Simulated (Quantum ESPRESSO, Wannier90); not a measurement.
## Fe3Ge (Cu3Au type): Wannier90 run

```xyz
4
Lattice="3.6605 0.0000 0.0000 0.0000 3.6605 0.0000 0.0000 0.0000 3.6605" Properties=species:S:1:pos:R:3 pbc="T T T"
Fe     0.0000     1.8302     1.8302
Fe     1.8302     0.0000     1.8302
Fe     1.8302     1.8302     0.0000
Ge     0.0000     0.0000     0.0000
```
Starting moments (μB, in the order of the record's atoms Fe Fe Fe Ge): 4.0 4.0 4.0 0.0.

Structure: Materials Project mp-20344, symmetrised, not relaxed again. Not found in the COD (Crystallography Open Database) copy used, which has the formula in other groups; not checked further. Computed values, not measurements, from PBEsol: Quantum ESPRESSO (norm-conserving PseudoDojo potentials, cutoff 72 Ry, spinors with spin-orbit coupling, ferromagnetic start along z) on a Γ-centred 4×4×4 mesh, then Wannier90. Density: 12×12×12 mesh, cold smearing 0.01 Ry. Only the ferromagnetic state was computed; other magnetic orders were not tried.

A tight-binding model is made by disentanglement and projection with no localisation steps (num_iter = 0), so the 62 orbitals stay atom-like: hydrogen-like Fe: s;p;d; Ge: s;p, axes along x, y, z; frozen window up to 3.00 eV relative to the Fermi level. It follows pw.x to 15 meV rms for states up to 1.0 eV relative to the Fermi level. Matrix elements depend on this choice of orbitals and windows.

**Question.** What are the on-site energies relative to the Fermi level, and how fast do the hoppings decay?

**Answer.** 
```csv
atom,orbitals,energy (eV)
Fe1,s↑,5.63
Fe1,s↓,6.24
Fe1,pz↑ py↑,10.69
Fe1,pz↓ py↓,10.99
Fe1,px↑,12.16
Fe1,px↓,12.62
Fe1,dz2↑,-2.62
Fe1,dz2↓,-0.38
Fe1,dxz↑ dxy↑,-2.44
Fe1,dxz↓ dxy↓,-0.46
Fe1,dyz↑,-2.99
Fe1,dyz↓,-0.41
Fe1,dx2-y2↑,-2.71
Fe1,dx2-y2↓,-0.13
Fe2,s↑,5.63
Fe2,s↓,6.24
Fe2,pz↑ px↑,10.69
Fe2,pz↓ px↓,10.99
Fe2,py↑,12.16
Fe2,py↓,12.62
Fe2,dz2↑,-2.62
Fe2,dz2↓,-0.38
Fe2,dxz↑,-2.99
Fe2,dxz↓,-0.41
Fe2,dyz↑ dxy↑,-2.44
Fe2,dyz↓ dxy↓,-0.46
Fe2,dx2-y2↑,-2.71
Fe2,dx2-y2↓,-0.13
Fe3,s↑,5.63
Fe3,s↓,6.23
Fe3,pz↑,12.16
Fe3,pz↓,12.62
Fe3,px↑ py↑,10.69
Fe3,px↓ py↓,10.99
Fe3,dz2↑,-2.75
Fe3,dz2↓,-0.01
Fe3,dxz↑ dyz↑,-2.44
Fe3,dxz↓ dyz↓,-0.46
Fe3,dx2-y2↑,-2.57
Fe3,dx2-y2↓,-0.50
```

| distance of the centres (Å) | largest modulus (eV) |
|---|---|
| 2–3 | 2.0 |
| 3–4 | 0.30 |
| 4–5 | 0.18 |
| 5–6 | 0.46 |
| 6–7 | 0.051 |
